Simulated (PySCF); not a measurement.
A run for PySCF: R-HF/STO-3G on PH3 (SMILES P).

```python
from pyscf import gto, scf, dft, mp
from pyscf.data.elements import chemcore

mol = gto.M(
    atom='''
    P     0.01028948   -0.00362981    0.45703011
    H     0.66364868    1.25166650    0.51941589
    H    -0.11780793    0.02384169   -0.95601945
    H    -1.27439810    0.54913849    0.68185809
    ''',
    basis='sto-3g',
    charge=0, spin=0, verbose=3, max_memory=1800)
mf = scf.RHF(mol)
mf.conv_tol = 1e-8
mf.max_cycle = 100
mf.kernel()
if not mf.converged:
    mf = mf.newton().run(mf.mo_coeff, mf.mo_occ)
```

Output:

```
converged SCF energy = -338.633928318509
```

The run converged.

Cost: around 0.08 core-seconds (rough).
